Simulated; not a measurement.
Starting geometry of a relaxation: [Si(Me)4]+ (intended: bonds 12 C–H, 4 C–Si), positions of Si2 and C4 exchanged.

```xyz
17

C     -0.4085    -1.2131    -1.4162
Si    -1.3183    -0.1562     1.3718
C      0.0082     1.7859    -0.6743
C      0.0000     0.0000     0.0000
C      1.7187    -0.4166     0.7188
H     -1.3823    -1.0036    -1.8487
H     -0.4214    -2.2409    -1.0661
H      0.3238    -1.1499    -2.2155
H      0.2378     2.5035     0.1076
H     -0.9572     2.0561    -1.0918
H      0.7489     1.9098    -1.4586
H     -2.3105     0.0747     0.9958
H     -1.3496    -1.1626     1.7784
H     -1.1155     0.5221     2.1951
H      1.7489    -1.4283     1.1122
H      2.4941    -0.3373    -0.0373
H      1.9830     0.2564     1.5289
```
Charge +1, spin multiplicity 2.

Calculation: PBE0/def2-TZVP, unrestricted as run.

After 9 energy evaluations the energy has fallen by 12.77 eV and it rearranges. Against the start: Newly counted as bonds: C1–C4 (1.91 → 1.50 Å), C3–C4 (1.91 → 1.50 Å), C4–C5 (1.91 → 1.50 Å). The end point (C3v): minimum.

Final geometry:
```xyz
17

C     -0.2972    -0.9886    -1.1980
Si    -1.2820    -0.1520     1.3338
C      0.0440     1.4663    -0.5907
C      0.2189     0.0259    -0.2278
C      1.4441    -0.3365     0.5496
H     -1.2783    -0.7392    -1.6050
H     -0.2945    -2.0060    -0.8038
H      0.4017    -0.9858    -2.0518
H      0.2833     2.1507     0.2246
H     -0.9402     1.6930    -1.0034
H      0.7716     1.6751    -1.3935
H     -2.5134     0.1997     0.6040
H     -1.1412    -1.5671     1.7215
H     -0.8068     0.8386     2.3165
H      1.4308    -1.3599     0.9276
H      2.2892    -0.2790    -0.1575
H      1.6702     0.3649     1.3541
```

Another start of this set ends 1.06 eV lower at this level (C3H9Si + CH3, closest contact Si···C 2.25 Å; C3v). At the end point <S²> = 0.75. Bonds are judged by distance (1.2 times the sum of covalent radii, 1.32 for bridging hydrogen, 1.5 where pieces are held stiffly; atoms across a flat four-ring of two O, N, S or halogen bridges, and doubly bridged s-block atoms, are not joined).
